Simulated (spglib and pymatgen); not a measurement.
Given:

```yaml
crystal:
  lattice:
    - [0.00000, 6.15664, 6.15664]
    - [6.15664, 0.00000, 6.15664]
    - [6.15664, 6.15664, 0.00000]
  atoms:
    - { symbol: Gd, position: [0.25000, 0.25000, 0.25000] }
    - { symbol: Gd, position: [0.75000, 0.75000, 0.75000] }
    - { symbol: Gd, position: [0.00000, 0.00000, 0.00000] }
    - { symbol: P, position: [0.73745, 0.26255, 0.26255] }
    - { symbol: P, position: [0.26255, 0.73745, 0.73745] }
    - { symbol: P, position: [0.26255, 0.73745, 0.26255] }
    - { symbol: P, position: [0.73745, 0.26255, 0.73745] }
    - { symbol: P, position: [0.26255, 0.26255, 0.73745] }
    - { symbol: P, position: [0.73745, 0.73745, 0.26255] }
    - { symbol: Pd, position: [0.38502, 0.38502, 0.38502] }
    - { symbol: Pd, position: [0.61498, 0.61498, 0.61498] }
    - { symbol: Pd, position: [0.15506, 0.61498, 0.61498] }
    - { symbol: Pd, position: [0.84494, 0.38502, 0.38502] }
    - { symbol: Pd, position: [0.38502, 0.38502, 0.84494] }
    - { symbol: Pd, position: [0.61498, 0.61498, 0.15506] }
    - { symbol: Pd, position: [0.61498, 0.15506, 0.61498] }
    - { symbol: Pd, position: [0.38502, 0.84494, 0.38502] }
    - { symbol: Pd, position: [0.34580, 0.00000, 0.00000] }
    - { symbol: Pd, position: [0.65420, 0.00000, 0.00000] }
    - { symbol: Pd, position: [0.34580, 0.00000, 0.65420] }
    - { symbol: Pd, position: [0.65420, 0.00000, 0.34580] }
    - { symbol: Pd, position: [0.00000, 0.34580, 0.65420] }
    - { symbol: Pd, position: [0.00000, 0.65420, 0.34580] }
    - { symbol: Pd, position: [0.00000, 0.34580, 0.00000] }
    - { symbol: Pd, position: [0.00000, 0.65420, 0.00000] }
    - { symbol: Pd, position: [0.65420, 0.34580, 0.00000] }
    - { symbol: Pd, position: [0.34580, 0.65420, 0.00000] }
    - { symbol: Pd, position: [0.00000, 0.00000, 0.34580] }
    - { symbol: Pd, position: [0.00000, 0.00000, 0.65420] }
```

Problem. What is the symmetry of this crystal? Give space group, standard cell and sites.

Solution. Cubic, point group m-3m, Pearson symbol cF116; the primitive cell holds 29 atoms. Sites, in one of the equivalent choices of origin:

Space group Fm-3m (No. 225); a = b = c = 12.313 Å, α = β = γ = 90.00°

| atom | site | symmetry | x | y | z |
|---|---|---|---|---|---|
| Gd | 8c | -43m | 0.2500 | 0.2500 | 0.2500 |
| Gd | 4a | m-3m | 0.0000 | 0.0000 | 0.0000 |
| P | 24e | 4m.m | 0.0000 | 0.0000 | 0.2626 |
| Pd | 32f | .3m | 0.3850 | 0.3850 | 0.3850 |
| Pd | 48h | m.m2 | 0.0000 | 0.1729 | 0.1729 |

The structure is the DFT-relaxed one (GGA, GGA+U or r2SCAN) of Materials Project entry mp-1213489. Worked out with spglib and pymatgen to 0.01 Å.
